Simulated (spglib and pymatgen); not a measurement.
```cif
data_B2Ni8Tm2
_chemical_formula_sum 'Tm2 Ni8 B2'
_space_group_name_H-M_alt 'P6/mmm'
_space_group_IT_number 191
_space_group_name_Hall '-P 6 2'
_cell_length_a 4.89652
_cell_length_b 4.89652
_cell_length_c 6.86406
_cell_angle_alpha 90.000
_cell_angle_beta 90.000
_cell_angle_gamma 120.000
loop_
_atom_site_label
_atom_site_type_symbol
_atom_site_symmetry_multiplicity
_atom_site_Wyckoff_symbol
_atom_site_fract_x
_atom_site_fract_y
_atom_site_fract_z
_atom_site_occupancy
Tm1 Tm 1 b 0.00000 0.00000 0.50000 1
Tm2 Tm 1 a 0.00000 0.00000 0.00000 1
Ni1 Ni 6 i 0.50000 0.50000 0.29100 1
Ni2 Ni 2 c 0.33333 0.66667 0.00000 1
B1 B 2 d 0.33333 0.66667 0.50000 1
```

### Question
What layers does a cut along (110) meet, and what is the surface unit cell?

### Answer
Surface mesh 6.864 Å × 8.481 Å, angle 90.0°, area 58.21 Å². The stacking repeats (up to a lateral shift) every 2.448 Å. Layers (atoms within 0.1 Å grouped), per mesh:

```json
[
 {"layer": "1", "height (Å)": "0.00", "atoms": "Tm2 B2 Ni4", "gap to next (Å)": "1.22"},
 {"layer": "2", "height (Å)": "1.22", "atoms": "Ni4", "gap to next (Å)": "1.22"}
]
```

The structure is the DFT-relaxed one (GGA, GGA+U or r2SCAN) of Materials Project entry mp-10129. (spglib and pymatgen; tolerance 0.01 Å.)
